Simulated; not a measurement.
# Stack of 2H-WS2 under 2H-WSSe, upper layer turned by 180° in a perpendicular field

What dipole does a perpendicular field induce in the stack of 2H-WS2 under 2H-WSSe, upper layer turned by 180°, and does the gap follow? A positive field points along +c.

Main program and level: unnamed code; plane-wave DFT, PBE-D3(BJ), built-in PAW, in the first sound run; inputs show where later runs differ.

### 1. Set-up

The cell holds 6 atoms: 3 S, 2 W and 1 Se. Its edges and angles: a = 3.215 Å, b = 3.215 Å, c = 28.130 Å, α = 90.0°, β = 90.0°, γ = 120.0°. Regions: layer 1: 2H-WS2, 3 atoms (2 S and 1 W); layer 2: 2H-WSSe, 3 atoms (1 Se, 1 W and 1 S). Vacuum lies along c.

Structure file:

```cif
data_structure
_symmetry_space_group_name_H-M 'P 1'
_symmetry_Int_Tables_number 1
_cell_length_a 3.2150
_cell_length_b 3.2150
_cell_length_c 28.1304
_cell_angle_alpha 90.000
_cell_angle_beta 90.000
_cell_angle_gamma 120.000
_cell_volume 251.81
loop_
_atom_site_label
_atom_site_type_symbol
_atom_site_fract_x
_atom_site_fract_y
_atom_site_fract_z
_atom_site_occupancy
S1 S 0.33333 0.66667 0.31994 1
W2 W 0.00000 0.00000 0.38172 1
S3 S 0.33333 0.66667 0.44349 1
Se4 Se 0.00000 0.00000 0.55192 1
W5 W 0.33333 0.66667 0.61984 1
S6 S 0.00000 0.00000 0.68006 1
```

### 2. Relaxing the slab

The starting cell is a guess, so the in-plane lattice and the atoms are relaxed first, with the slab cut off from its images along the normal. The program lengthens the vector along the normal by itself, so c and the volume that it reports differ from the typed ones.

input.yaml

```yaml
crystal:
  lattice:
    - [3.215, 0.0, 0.0]
    - [-1.6075, 2.7842716732, 0.0]
    - [0.0, 0.0, 28.1304330408]
  atoms:
    - { symbol: S, position: [0.3333333333, 0.6666666667, 0.319938196] }
    - { symbol: W, position: [0.0, 0.0, 0.3817150664] }
    - { symbol: S, position: [0.3333333333, 0.6666666667, 0.4434919368] }
    - { symbol: Se, position: [0.0, 0.0, 0.5519154366] }
    - { symbol: W, position: [0.3333333333, 0.6666666667, 0.6198390242] }
    - { symbol: S, position: [0.0, 0.0, 0.680061804] }
  periodic: [true, true, false]
kpoints:
  mp_grid: { grid: [12, 12, 1] }
hamiltonian:
  xc: pbe
  dispersion: d3bj
scf:
  occupations: { method: fermi_dirac, width: 0.05 }
  convergence: { dr2_threshold: 1.0e-09 }
relax:
  f_tol: 0.004
  max_steps: 90
  cell: {}
output:
  write_potential: true
  write_density: true
  volumetric_format: npy
```

The run is started by

```console
$ dft run input.yaml --threads 4 --pin off --max-ram 6144MiB --backend cpu --events-out ev --progress --plain --runs-dir out
```

Numbers of over 12 decimals in the logs are rounded to 6 here.

Log:

```text
Warning: crystal.periodic: the lattice vector that does not repeat stood 0.000° off the slab's normal, 28.130 Å along it as the deck builds it. The run solves the slab on a vector along the normal, 44.061 Å long, with every atom where it was (on the deck's vector they left 18.00 Å outside them, and the widest stretch free of ions among them is 3.05 Å). A fractional position that the run reports is one of the run's ce [...]
Warning: relax.cell: scf.convergence.dr2_threshold = 1e-9 eV is looser than the 1.48062478675e-10 eV advised for a relaxation that steers and ends on the stress (1e-10 eV for each atom of the cell: 6, times the square of relax.cell.stress_2d_tol = 0.05 N/m over 20.1 Å (the atoms' height at the walk's start and 5 Å past either face), 2.484e-2 GPa, over a crystal's default 0.05). What an SCF threshold leaves in a stress goes as its square root, and in the free energy as the threshold itself, and one threshold admits the most on a small cell: [figures from the program's tests cut] Set scf.convergence.dr2_threshold to 1.48062478675e-10 eV or tighter. [rest of the remark cut]
crystal.periodic: the lattice vector that does not repeat stood 0.000° off the slab's normal, 28.130 Å along it as the deck builds it. The run solves the slab on a vector along the normal, 44.061 Å long, with every atom where it was (on the deck's vector they left 18.00 Å outside them, and the widest stretch free of ions among them is 3.05 Å). A fractional position that the run reports is one of the run's cell, which [...]
Engine: dft, x86_64-unknown-linux-gnu
Pseudopotentials: kind: paw
Pseudopotential: S, paw, valence charge 6, recommended cutoff 420 eV (normal), S.paw
Pseudopotential: W, paw, valence charge 14, recommended cutoff 420 eV (normal), W.paw
Pseudopotential: Se, paw, valence charge 16, recommended cutoff 420 eV (normal), Se.paw
Functional definition: PBE
  parameter kappa = 0.804
  parameter beta = 0.066725
  exchange = pbe_x(kappa = kappa, mu = beta*pi^2/3)
  correlation = pbe_c(beta = beta)
Crystal: 6 atoms, lattice volume = 394.408 Å³
Basis set: ecut = 420 eV, 7827 PW (Γ), exchange–correlation on 48×48×600 points (8 copies of the dense FFT grid, shifted against one another)
Bands: 38, of which v1, the nominal top of the filled ones, is band 31 counted from 1 (30 counted from 0)
Symmetry: 6 space group operations
Space group: P3m1 (ITA 156), of the structure as read, at distance tolerance 7.3e-5 Å
k-points: 19 of 144 (time reversal used)
Non-local potential: S, projectors of the file, l = 0: 2, l = 1: 2, l = 2: 2
Non-local potential: W, projectors of the file, l = 0: 3, l = 1: 2, l = 2: 2, l = 3: 1
Non-local potential: Se, projectors of the file, l = 0: 2, l = 1: 2, l = 2: 3, l = 3: 1
PAW form: soft (Blöchl's): semilocal exchange-correlation on the pseudo side does not see the compensation charge
PAW one-centre angular grid: S, 110 points (default); XC on 64 Gauss nodes
PAW one-centre angular grid: W, 590 points (default); XC on 64 Gauss nodes
PAW one-centre angular grid: Se, 590 points (default); XC on 64 Gauss nodes
Initial density: superposition of atomic densities (neutral atoms: chi_scale 0, normalization atom), corrected by the library's trained network
Initial wavefunctions: pseudopotential atomic-orbital guess
Functional: x = pbe(κ = 0.804, μ = 0.219515), c = pbe(β = 0.066725)
SCF iter   1: F=—  HF=-28950.583589 eV  |F-HF|=—  |Δ(HF+E_count)|=         —  Δρ=2.89e-3  dr2=4.95e-2  ethr=1.77e-3  ⟨swp⟩=13.8  Hψ=4746  notcnv=0
preconditioner: auto → Resta (q_TF=auto, 2.004 Å⁻¹)  ε∞=3.1  [insulator: Δε(μ)=0.989 eV  Ē_g=7.726 eV  σ=0.050 eV  W_gap=1.00  n_scr=28 (ndim 8)  ℏωp=11.2 eV  f_vac=0.689  D(μ)=0.00/eV (n_scr^D=0)  ε∞_Penn≈3.1  vacuum switching on, ρ_ref=4.3e-3 e/Å³]
SCF iter   2: F=—  HF=-28950.592165 eV  |F-HF|=—  |Δ(HF+E_count)|=   8.58e-3  Δρ=1.80e-3  dr2=6.56e-2  ethr=7.99e-5  ⟨swp⟩=3.1  Hψ=1778  notcnv=0  defer=24
SCF iter   3: F=—  HF=-28950.591741 eV  |F-HF|=—  |Δ(HF+E_count)|=   4.24e-4  Δρ=1.31e-3  dr2=2.89e-2  ethr=7.99e-5  ⟨swp⟩=3.3  Hψ=1204  notcnv=0  defer=25
SCF iter   4: F=—  HF=-28950.591695 eV  |F-HF|=—  |Δ(HF+E_count)|=   4.69e-5  Δρ=6.14e-4  dr2=6.28e-3  ethr=4.66e-5  ⟨swp⟩=1.9  Hψ=1041  notcnv=0  defer=20
SCF iter   5: F=—  HF=-28950.591688 eV  |F-HF|=—  |Δ(HF+E_count)|=   6.37e-6  Δρ=2.06e-4  dr2=4.88e-4  ethr=1.01e-5  ⟨swp⟩=3.0  Hψ=1104  notcnv=0  defer=20
SCF iter   6: F=—  HF=-28950.591709 eV  |F-HF|=—  |Δ(HF+E_count)|=   2.11e-5  Δρ=7.37e-5  dr2=2.82e-5  ethr=7.87e-7  ⟨swp⟩=3.1  Hψ=1277  notcnv=0  defer=20
SCF iter   7: F=—  HF=-28950.591738 eV  |F-HF|=—  |Δ(HF+E_count)|=   2.84e-5  Δρ=4.14e-5  dr2=3.63e-5  ethr=4.55e-8  ⟨swp⟩=3.3  Hψ=1527  notcnv=0  defer=20
SCF iter   8: F=—  HF=-28950.591733 eV  |F-HF|=—  |Δ(HF+E_count)|=   4.71e-6  Δρ=1.25e-5  dr2=2.18e-6  ethr=4.55e-8  ⟨swp⟩=2.7  Hψ=1022  notcnv=0  defer=20
SCF iter   9: F=—  HF=-28950.591521 eV  |F-HF|=—  |Δ(HF+E_count)|=   2.11e-4  Δρ=6.13e-6  dr2=3.35e-7  ethr=3.51e-9  ⟨swp⟩=3.7  Hψ=1577  notcnv=0  defer=20
SCF iter  10: F=—  HF=-28950.591522 eV  |F-HF|=—  |Δ(HF+E_count)|=   1.28e-7  Δρ=5.53e-6  dr2=4.30e-7  ethr=5.40e-10  ⟨swp⟩=3.1  Hψ=1290  notcnv=0  defer=20
SCF iter  11: F=—  HF=-28950.591522 eV  |F-HF|=—  |Δ(HF+E_count)|=   2.91e-8  Δρ=1.23e-6  dr2=7.48e-9  ethr=5.40e-10  ⟨swp⟩=2.5  Hψ=942  notcnv=0  defer=20
SCF iter  12: F=-28950.591522 eV  HF=-28950.591522 eV  |F-HF|=2.36e-9  |Δ(HF+E_count)|=   9.11e-9  Δρ=3.72e-7  dr2=6.12e-10  ethr=1.61e-12  ⟨swp⟩=11.9  Hψ=7154  notcnv=0
SCF 1 converged in 12 iterations: F = -28950.591522 eV  dr2 = 6.12e-10
  Residual-converged pass: ⟨swp⟩=1.1  Hψ=801  notcnv=0  max |occ|·‖R‖ = 7.0e-9 eV (tolerance 1.0e-8 eV)  dr2=6.12e-10  dr2_onsite=1.73e-10  max |Δocc| = 4.7e-16
  greatest PAW one-centre occupation: 1.000 electrons in one spin orbital (limit 2), on the Se atom at site 3 (counted from 0), in its partial waves of l = 2
relax step   1: F+E_penalty+E_count = -28950.59152158 eV  Δ(F+E_penalty+E_count) = +0.000e0 eV  max|allowed force component| = 2.806e0 eV/Å  Δτ_max = 0.0000 Å  P = -13.187 N/m  Ω = 394.408 Å³  fix = [c, alpha, beta]  reactions: c -0.000 N/m  (12 SCF iters, accepted)
Crystal: 6 atoms, lattice volume = 388.942 Å³
Basis set: ecut = 420 eV, 7695 PW (Γ), exchange–correlation on 48×48×600 points (8 copies of the dense FFT grid, shifted against one another)
Initial density: handed on by an earlier stage of this run
Initial wavefunctions: those handed on with the density
iter 1 solved again at ethr=7.93e-4 eV; its pass at ethr=3.10e-3 eV (dr2=4.91e-1 eV) is discarded
[...]
SCF iter   9: F=—  HF=-28951.625228 eV  |F-HF|=—  |Δ(HF+E_count)|=   4.19e-6  Δρ=1.22e-5  dr2=1.54e-6  ethr=1.44e-8  ⟨swp⟩=3.0  Hψ=1392  notcnv=0  defer=15
SCF iter  10: F=—  HF=-28951.625017 eV  |F-HF|=—  |Δ(HF+E_count)|=   2.10e-4  Δρ=6.31e-6  dr2=4.05e-7  ethr=2.48e-9  ⟨swp⟩=3.7  Hψ=1518  notcnv=0  defer=19
SCF iter  11: F=—  HF=-28951.625017 eV  |F-HF|=—  |Δ(HF+E_count)|=   1.24e-8  Δρ=2.33e-6  dr2=2.08e-8  ethr=6.53e-10  ⟨swp⟩=2.9  Hψ=1258  notcnv=0  defer=19
SCF iter  12: F=—  HF=-28951.625018 eV  |F-HF|=—  |Δ(HF+E_count)|=   2.75e-8  Δρ=8.24e-7  dr2=2.20e-9  ethr=3.35e-11  ⟨swp⟩=3.4  Hψ=1524  notcnv=0  defer=19
SCF iter  13: F=—  HF=-28951.625018 eV  |F-HF|=—  |Δ(HF+E_count)|=   4.79e-9  Δρ=4.26e-7  dr2=6.96e-9  ethr=1.61e-12  ⟨swp⟩=13.8  Hψ=6168  notcnv=0  recentre
SCF iter  14: F=-28951.625018 eV  HF=-28951.625018 eV  |F-HF|=2.87e-10  |Δ(HF+E_count)|=  1.09e-11  Δρ=2.16e-7  dr2=3.56e-10  ethr=1.61e-12  ⟨swp⟩=10.1  Hψ=5471  notcnv=0
SCF 3 converged in 14 iterations: F = -28951.625018 eV  dr2 = 3.56e-10
relax step   3: F+E_penalty+E_count = -28951.62501752 eV  Δ(F+E_penalty+E_count) = -5.453e-2 eV  max|allowed force component| = 1.538e-1 eV/Å  Δτ_max = 0.1921 Å  P = -0.002 N/m  Ω = 386.444 Å³  energy of the carried Pulay correction = +3.399e-4 eV  fix = [c, alpha, beta]  reactions: c -0.000 N/m  (14 SCF iters, accepted)
[...]
relax step   4: F+E_penalty+E_count = -28951.62173745 eV  Δ(F+E_penalty+E_count) = +3.280e-3 eV  max|allowed force component| = 4.720e-2 eV/Å  Δτ_max = 0.1295 Å  P = +0.128 N/m  Ω = 387.594 Å³  energy of the carried Pulay correction = +2.904e-4 eV  fix = [c, alpha, beta]  (14 SCF iters, rejected (line search))
[...]
relax step   5: F+E_penalty+E_count = -28951.62846606 eV  Δ(F+E_penalty+E_count) = -3.449e-3 eV  max|allowed force component| = 1.103e-2 eV/Å  Δτ_max = 0.0400 Å  P = +0.049 N/m  Ω = 387.284 Å³  energy of the carried Pulay correction = +3.037e-4 eV  fix = [c, alpha, beta]  reactions: c +0.000 N/m  (13 SCF iters, accepted)
[...]
relax step   6: F+E_penalty+E_count = -28951.62870001 eV  Δ(F+E_penalty+E_count) = -2.339e-4 eV  max|allowed force component| = 2.356e-3 eV/Å  Δτ_max = 0.0174 Å  P = -0.004 N/m  Ω = 387.498 Å³  energy of the carried Pulay correction = +2.945e-4 eV  fix = [c, alpha, beta]  reactions: c -0.000 N/m  (11 SCF iters, accepted)
Initial wavefunctions: pseudopotential atomic-orbital guess (no wavefunctions were taken with the density)
iter 1 solved again at ethr=1.20e-7 eV; its pass at ethr=3.10e-3 eV (dr2=7.45e-5 eV) is discarded
SCF iter   1: F=—  HF=-28951.628493 eV  |F-HF|=—  |Δ(HF+E_count)|=         —  Δρ=1.59e-5  dr2=1.41e-7  ethr=1.20e-7  ⟨swp⟩=7.1  Hψ=9101  notcnv=0
preconditioner: auto → Resta (q_TF=auto, 2.010 Å⁻¹)  ε∞=2.8  [insulator: Δε(μ)=1.152 eV  Ē_g=8.479 eV  σ=0.050 eV  W_gap=1.00  n_scr=28 (ndim 8)  ℏωp=11.3 eV  f_vac=0.706  D(μ)=0.00/eV (n_scr^D=0)  ε∞_Penn≈2.8  vacuum switching on, ρ_ref=5.2e-3 e/Å³]
SCF iter   2: F=—  HF=-28951.628358 eV  |F-HF|=—  |Δ(HF+E_count)|=   1.35e-4  Δρ=8.05e-6  dr2=3.63e-8  ethr=2.27e-10  ⟨swp⟩=4.6  Hψ=2170  notcnv=0
SCF iter   3: F=—  HF=-28951.628358 eV  |F-HF|=—  |Δ(HF+E_count)|=   2.28e-8  Δρ=1.33e-6  dr2=1.60e-8  ethr=5.86e-11  ⟨swp⟩=3.0  Hψ=1547  notcnv=0
SCF iter   4: F=—  HF=-28951.628358 eV  |F-HF|=—  |Δ(HF+E_count)|=  5.24e-10  Δρ=6.09e-7  dr2=5.33e-9  ethr=2.58e-11  ⟨swp⟩=3.3  Hψ=1381  notcnv=0
SCF iter   5: F=-28951.628358 eV  HF=-28951.628358 eV  |F-HF|=5.28e-10  |Δ(HF+E_count)|=  2.76e-10  Δρ=2.90e-7  dr2=2.77e-10  ethr=1.61e-12  ⟨swp⟩=15.1  Hψ=6670  notcnv=0
SCF 7 converged in 5 iterations: F = -28951.628358 eV  dr2 = 2.77e-10
relax step   7: F+E_penalty+E_count = -28951.62835834 eV  Δ(F+E_penalty+E_count) = +3.417e-4 eV  max|allowed force component| = 2.356e-3 eV/Å  Δτ_max = 0.0000 Å  P = +0.001 N/m  Ω = 387.498 Å³  fix = [c, alpha, beta]  reactions: c +0.000 N/m  stress off target by 6.42e-4 N/m on what of the cell is left free  SCF on the basis re-selected at this cell (its energy is not comparable with the rows above)  (5 SCF iters)
basis re-selected at this cell: Δ(F+E_penalty+E_count) = +3.417e-4 eV, ΔP = +0.005 N/m vs the last step (what re-selecting the basis moved, of the pressure what is left beyond the Pulay correction that the steps carried, after the strain that the cell walked since its last selection, with what the two solves' SCF thresholds leave and, on support functions, any second-order correction that the steps lacked; it is no m [...]
WARN: The output density's exchange-correlation potential varies sharply where the density is thin. Do not read a vacuum level from v_tot or v_xc, or from such a field of the output density. On a cell that repeats whose density bears no net charge and no dipole along the vacuum's axis use v_es (v_loc + v_h of the components); under efield.dipole_correction with no amplitude use v_es + v_field, which holds any externa [...]
SCF converged after 5 iterations
Free energy (F): -28951.628358 eV
Harris-Foulkes:  -28951.628358 eV  (|F-HF|=5.28e-10)
Internal energy: -28951.628358 eV  (E = F + TS)
E sigma→0 (E₀):  -28951.628358 eV
Entropy (-TS):   -0.000001 eV (-0.000 meV/atom)
Fermi energy:    -4.830152 eV
--- Per-component energies (eV) ---
  E_band       = -1774.689363
  E_kinetic    = 1344.902886
  E_local      = -299234.832469  (includes V_loc(G=0)·N_el)
  E_nonlocal   = -509.059905
  E_hartree    = 148756.056249
  E_xc         = -931.827084
  E_vxc        = -841.374054  (∫ρ·V_xc dr)
  E_paw        = -20837.369782  (= ΣΔE_a)
  E_vpaw       = -46.436797  (= ΣTr[D̂ρ^β])
  E_aug_tail   = -0.000716  (compensation charges beyond the density's cutoff)
  E_ewald      = 142462.781789
  E_disp       = -2.279327  (pairwise vdW)
  E_smearing   = -0.000001  (= −TS)
  E_closure    = 0.000000  (closes the sum)
  Σ components = -28951.628358   (vs F -28951.628358, Δ=0.00e0)
--- Forces (eV/Å), atoms counted from 1 ---
  atom   1  S      0.00000000     0.00000000     0.00198702
  atom   2  W      0.00000000     0.00000000    -0.00235696
  atom   3  S      0.00000000    -0.00000000    -0.00160373
  atom   4  Se     0.00000000     0.00000000    -0.00022683
  atom   5  W      0.00000000    -0.00000000     0.00098543
  atom   6  S     -0.00000000     0.00000000     0.00121211
  max |Σ_I F_I| component: 2.96e-6 eV/Å
--- 2D stress c σ (N/m, compression-positive) ---
        0.000642       0.000000       0.000000
        0.000000       0.000642       0.000000
        0.000000       0.000000       0.000000
  P = ½ c Tr σ = 0.0006 N/m
--- Band table (eV; the first three rows and the last of 19) ---
  k-point 0: bands = [... 27 lower, -6.5291, -6.5291, -6.0018, -5.4178, -3.1939, -3.1939, -3.0350, -3.0350, ... 3 higher]
  k-point 1: bands = [... 27 lower, -6.6902, -6.5903, -6.0126, -5.5386, -3.2836, -3.2426, -3.1414, -2.9793, ... 3 higher]
  k-point 2: bands = [... 27 lower, -6.9631, -6.7721, -6.3144, -5.8657, -3.6346, -3.3629, -3.2879, -2.9650, ... 3 higher]
  k-point 18: bands = [... 27 lower, -8.3080, -7.8524, -6.0820, -5.4160, -4.2640, -3.4396, -2.9521, -2.2176, ... 3 higher]
  the weakly bound empty levels are not read free of the cell's end (no_gap_told)
--- Relaxed structure (6 steps of the walk, 5 accepted, 1 SCFs on fresh bases) ---
  F+E_penalty+E_count = -28951.62835834 eV   max|allowed force component| = 2.356e-3 eV/Å   (the final SCF, on the basis selected at the relaxed cell)
  cell:  # Å, volume = 387.4978 Å³
    - [3.186712, 0.0, 0]
    - [-1.593356, 2.759773, 0]
    - [0, 0, 44.060866]
  atoms:
    - { symbol: S, position: [0.333333, 0.666667, 0.212772] }
    - { symbol: W, position: [9.299775678921812e-18, 2.3129646344203315e-17, 0.248312] }
    - { symbol: S, position: [0.333333, 0.666667, 0.283819] }
    - { symbol: Se, position: [3.808130271457507e-18, 2.3129646344203306e-17, 0.351561] }
    - { symbol: W, position: [0.333333, 0.666667, 0.390822] }
    - { symbol: S, position: [-3.562503550285957e-18, 2.3129646344203306e-17, 0.426109] }
```

The job ended after 53 s (4 threads of Intel Xeon Platinum 8488C (Sapphire Rapids), shared host; peak memory 0.93 GiB).

Relaxation path:

```tsv
step	energy less that of the first step (eV)	largest force component (eV/Å)	volume (Å³)
1	0.0000	2.8056	394.41
2	-0.9790	1.0038	388.94
3	-1.0335	0.1538	386.44
4	-1.0302	0.0472	387.59
5	-1.0369	0.0110	387.28
6	-1.0372	0.0024	387.50
7*	-1.0368	0.0024	387.50
```

Relaxation steps marked * repeat the geometry before them on a plane-wave basis chosen anew for their cell, so energy and pressure can jump there. Relaxation step 4 was tried and not accepted.

The run keeps the 6 symmetry operations that it works with, so distortions that break them were not tested.

```tsv
cell as run	before	after	change
a (Å)	3.215	3.187	-0.9 %
b (Å)	3.215	3.187	-0.9 %
```

The atoms that moved most (Å, along periodic axes as changes of fractional coordinates times the final cell, across vacuum about the mean position):

```tsv
atom	dx	dy	dz	length
S1	0.000	0.000	0.375	0.375
S6	0.000	0.000	-0.356	0.356
W5	0.000	0.000	-0.216	0.216
W2	0.000	0.000	0.203	0.203
Se4	0.000	0.000	-0.036	0.036
S3	0.000	0.000	0.030	0.030
```

Final coordinates:

```cif
data_structure
_symmetry_space_group_name_H-M 'P 1'
_symmetry_Int_Tables_number 1
_cell_length_a 3.1867
_cell_length_b 3.1867
_cell_length_c 44.0609
_cell_angle_alpha 90.000
_cell_angle_beta 90.000
_cell_angle_gamma 120.000
_cell_volume 387.50
loop_
_atom_site_label
_atom_site_type_symbol
_atom_site_fract_x
_atom_site_fract_y
_atom_site_fract_z
_atom_site_occupancy
S1 S 0.33333 0.66667 0.21277 1
W2 W 0.00000 0.00000 0.24831 1
S3 S 0.33333 0.66667 0.28382 1
Se4 Se 0.00000 0.00000 0.35156 1
W5 W 0.33333 0.66667 0.39082 1
S6 S 0.00000 0.00000 0.42611 1
```

The lattice constant a goes from 3.215 to 3.187 Å.

[end of part 1 of 4]

[Logs are printed without paths, hosts, clocks, repeated set-up lines and the standing remarks that a program may print on its own settings, such as how far it seeks lower states.]

[Hosts, paths, dates, database ids (printed as entryN), source tags and the programs' standing remarks are cut or masked in the printed files.]

[Maps of the electrostatic potential energy from the program leave out the sawtooth potential of an applied field or a dipole correction, so their vacuum need not be flat; planar profiles and work functions include it.]
